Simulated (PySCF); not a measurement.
Gas-phase reaction: SiH + Cl → SiHCl

Energies from PySCF, thermal terms from the rigid-rotor harmonic-oscillator model, ideal gas at 1 bar. † marks an energy on the PBE0/def2-TZVP geometry and frequencies; other levels use their own. 6-31G* has spherical d functions here. Open shells (unrestricted): SiH (multiplicity 2), Cl (multiplicity 2); the rest are closed-shell singlets. Spin-orbit splitting is ignored; it lowers the true energy and changes the entropy of SiH, Cl. B3LYP is the form with VWN-RPA correlation. SiHCl: computed as isolated molecules; such fragments, hydroxides, amides, oligomers or adducts are transient or little studied in the gas.

```tsv
level	ΔH°(298 K), kJ
B3LYP/6-31G*	(withheld)
B3LYP/def2-TZVP†	(withheld)
M06-2X/def2-TZVP†	-441
PBE0/def2-SVP†	-420
ωB97M-V/def2-TZVP†	-446
```

### Question
Complete the blanks.

### Answer

- B3LYP/6-31G*, ΔH°(298 K), kJ: -403
- B3LYP/def2-TZVP†, ΔH°(298 K), kJ: -417
